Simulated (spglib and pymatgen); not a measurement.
Space group Fm-3m (No. 225); a = 5.8010 Å, b = 5.8010 Å, c = 5.8010 Å, α = 90.00°, β = 90.00°, γ = 90.00°

```
atom  site  symmetry       x       y       z
----  ----  --------  ------  ------  ------
Eu      4a      m-3m  0.0000  0.0000  0.0000
F       8c      -43m  0.2500  0.2500  0.2500
```

### Question
How many optical modes are there at Γ, of which symmetry, and which show in IR and Raman spectra?

### Answer
Point group m-3m, 3 atoms in the primitive cell, 9 modes. Γ = T2g + 2T1u. Acoustic: T1u. IR active: T1u. Raman active: T2g. Silent: none. (Labels as in phonopy's character tables, standard setting.)

Coordinates from mp-504731 of the Materials Project (computed, not measured). By spglib and pymatgen, symprec 0.01 Å.
